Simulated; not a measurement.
# Polymorphs of AlN told apart by optics

Method, alike for all: unnamed code, PBE, independent particles, without spin-orbit coupling, line width 0.1 eV (Gaussian).

Structure 1:

Symmetry: F-43m, No. 216, cubic system. The conventional cell has a = 4.368 Å, b = 4.368 Å, c = 4.368 Å, α = 90.00°, β = 90.00°, γ = 90.00°. Al on site a has 4 N at 1.89 Å as nearest neighbours. Around N on site d lie 4 Al at 1.89 Å.

Structure 2:

The structure is hexagonal, space group P6_3mc (No. 186). The conventional cell has a = 3.113 Å, b = 3.113 Å, c = 4.981 Å, α = 90.00°, β = 90.00°, γ = 120.00°. Around Al on site b lie 4 N at 1.89 Å. Around N on site b lie 4 Al at 1.89 Å.

Spectrum A:

E (eV), Im ε and a bar:
```
     0.00       0.00 
     0.50       0.00 
     1.00       0.00 
     1.50       0.00 
     2.00       0.00 
     2.50       0.00 
     3.00       0.00 
     3.50       0.00 
     4.00       0.00 
     4.50       0.60 ##
     5.00       0.98 ###
     5.50       2.94 ##########
     6.00       4.12 ##############
     6.50       5.39 ##################
     7.00       7.74 ##########################
     7.50       7.59 ##########################
     8.00       8.89 ##############################
```

Spectrum B:

| E (eV) | Im ε |
| --- | --- |
| 0.00 | 0.00 |
| 0.25 | 0.00 |
| 0.50 | 0.00 |
| 0.75 | 0.00 |
| 1.00 | 0.00 |
| 1.25 | 0.00 |
| 1.50 | 0.00 |
| 1.75 | 0.00 |
| 2.00 | 0.00 |
| 2.25 | 0.00 |
| 2.50 | 0.00 |
| 2.75 | 0.00 |
| 3.00 | 0.00 |
| 3.25 | 0.00 |
| 3.50 | 0.00 |
| 3.75 | 0.00 |
| 4.00 | 0.00 |
| 4.25 | 0.01 |
| 4.50 | 0.35 |
| 4.75 | 0.65 |
| 5.00 | 0.81 |
| 5.25 | 0.93 |
| 5.50 | 1.04 |
| 5.75 | 1.15 |
| 6.00 | 1.99 |
| 6.25 | 3.32 |
| 6.50 | 4.46 |
| 6.75 | 5.58 |
| 7.00 | 6.62 |
| 7.25 | 7.80 |
| 7.50 | 8.69 |
| 7.75 | 8.86 |
| 8.00 | 9.92 |

Match each spectrum to its structure.

A is structure 1 (F-43m, 10.4 Å³ an atom): least direct gap 4.19 eV, ε∞ = 4.73 along the first axis, strongest peak along the first axis at 8.00 eV. B is structure 2 (P6_3mc, 10.5 Å³ an atom): least direct gap 4.21 eV, ε∞ = 4.59 along the first axis, strongest peak along the first axis at 7.96 eV.

Measured cost of this study's runs, whether or not they are used above (PBE, AlN, cutoff 420 eV), on shared hosts:

| run | atoms | k-mesh | dense mesh | hardware | wall time |
| --- | --- | --- | --- | --- | --- |
| SCF and bands | 2 | 9×9×9 | – | 4 threads of Intel Xeon Platinum 8488C (Sapphire Rapids) | 4.7 s |
| SCF and optical response | 2 | 9×9×9 | 10×10×10 | 4 threads of Intel Xeon Platinum 8488C (Sapphire Rapids) | 2.1 s |
| SCF and bands | 4 | 9×9×5 | – | 4 threads of AMD EPYC (Zen 3) | 4.3 s |
| SCF and optical response | 4 | 9×9×5 | 9×9×5 | 4 threads of AMD EPYC (Zen 3) | 33 s |

[Logs are printed without paths, hosts, clocks, repeated set-up lines and the standing remarks that a program may print on its own settings, such as how far it seeks lower states.]
